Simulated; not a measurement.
Worked example: self-consistent single point of HfB₂ (P6mm, 3 atoms in the cell) in the unnamed code.

Method of the run: PBE (plane waves, PAW; the unnamed code).

The change in words: lattice scaled by 0.98; basis.ecutwfc: 420 eV → 295 eV. Reference geometry:
```
CELL_PARAMETERS angstrom
      1.57471    -2.72748     0.00000
      1.57471     2.72748     0.00000
      0.00000     0.00000     3.49044
ATOMIC_POSITIONS crystal
  Hf 0.00000 0.00000 0.01432
  B  0.33333 0.66667 0.50000
  B  0.66667 0.33333 0.50000
```

Reference input (self-consistent single point, DFT, PBE, plane waves, default PAW files): basis.ecutwfc = 420 eV; kpoints.mp_grid.grid = 12 12 10; hamiltonian.xc = pbe; hamiltonian.pseudopotentials = {kind: paw} (the program's default PAW files); scf.occupations.method = gaussian; scf.occupations.width = 0.1 eV. This run's input differs from it in these lines:

Input for the unnamed code:
```diff
@@ -3,5 +3,5 @@
   lattice:
-    - [1.57471000, -2.72747800, 0.00000000]
-    - [1.57471000, 2.72747800, 0.00000000]
-    - [0.00000000, 0.00000000, 3.49044000]
+    - [1.54321600, -2.67292800, 0.00000000]
+    - [1.54321600, 2.67292800, 0.00000000]
+    - [0.00000000, 0.00000000, 3.42063100]
   atoms:
@@ -11,3 +11,3 @@
 basis:
-  ecutwfc: 420.0
+  ecutwfc: 295.0
 kpoints:
```

Output (repeated stretches shortened):

```
SCF iter   1: F=—  HF=-16035.884063 eV  |F-HF|=—  |Δ(HF+E_count)|=         —  Δρ=3.76e-3  dr2=1.69e-3  ethr=1.77e-3  ⟨swp⟩=4.0  Hψ=8643  notcnv=0
all-band conjugate gradients solve this SCF's bands
preconditioner: auto → none
SCF iter   2: F=—  HF=-16035.865700 eV  |F-HF|=—  |Δ(HF+E_count)|=   1.84e-2  Δρ=3.73e-3  dr2=3.15e-3  ethr=5.28e-6  ⟨swp⟩=2.0  Hψ=5021  notcnv=0
SCF iter   3: F=—  HF=-16035.865231 eV  |F-HF|=—  |Δ(HF+E_count)|=   4.69e-4  Δρ=1.40e-3  dr2=6.55e-4  ethr=5.28e-6  ⟨swp⟩=2.0  Hψ=3994  notcnv=0  defer=1
SCF iter   4: F=—  HF=-16035.865021 eV  |F-HF|=—  |Δ(HF+E_count)|=   2.11e-4  Δρ=5.86e-4  dr2=4.62e-5  ethr=2.05e-6  ⟨swp⟩=2.0  Hψ=3639  notcnv=0  defer=1
SCF iter   5: F=—  HF=-16035.865038 eV  |F-HF|=—  |Δ(HF+E_count)|=   1.71e-5  Δρ=9.58e-5  dr2=6.77e-7  ethr=1.45e-7  ⟨swp⟩=2.2  Hψ=3201  notcnv=0  defer=1
SCF iter   6: F=-16035.865038 eV  HF=-16035.865038 eV  |F-HF|=1.86e-8  |Δ(HF+E_count)|=   4.09e-7  Δρ=1.31e-5  dr2=3.78e-8  ethr=3.13e-10  ⟨swp⟩=5.0  Hψ=9775  notcnv=0
SCF 1 converged in 6 iterations: F = -16035.865038 eV  dr2 = 3.78e-8
Free energy (F): -16035.865038 eV
Internal energy: -16035.863242 eV  (E = F + TS)
E sigma→0 (E₀):  -16035.864140 eV
Entropy (-TS):   -0.001796 eV (-0.599 meV/atom)
Fermi energy:    21.755930 eV
--- Forces (eV/Å), atoms counted from 1 ---
  atom   1  Hf     0.00000000     0.00000000    -0.90893456
  atom   2  B      0.00000000    -0.00000000     0.45442098
  atom   3  B     -0.00000000     0.00000000     0.45442098
--- Stress (GPa, compression-positive) ---
       17.213653      -0.000000      -0.000000
       -0.000000      17.213653       0.000000
        0.000000       0.000000      16.051004
  P = ⅓ Tr σ = 16.8261 GPa (168.261 kbar)
  The stress holds the Pulay correction. Without it, at fixed plane waves, as pw.x and ABINIT print it: P = 6.4751 GPa
```

The run converged in 6 iterations. Against the reference run the free energy rises by 111 meV/atom, the pressure goes from -0.60 to 16.83 GPa and the largest force goes from 0.757 to 0.909 eV/Å.

The starting cell has typed, rounded lattice constants, without a prior relaxation at this level. Its lattice was rescaled by up to half a per cent. One atom was moved a little off its site on purpose. For this run, on top of that: lattice scaled by 0.98. The unnamed code's pressure includes its estimate of the finite-basis (Pulay) stress. Without the estimate this run gives 6.48 GPa. The cutoff lies below the one recommended for these files.
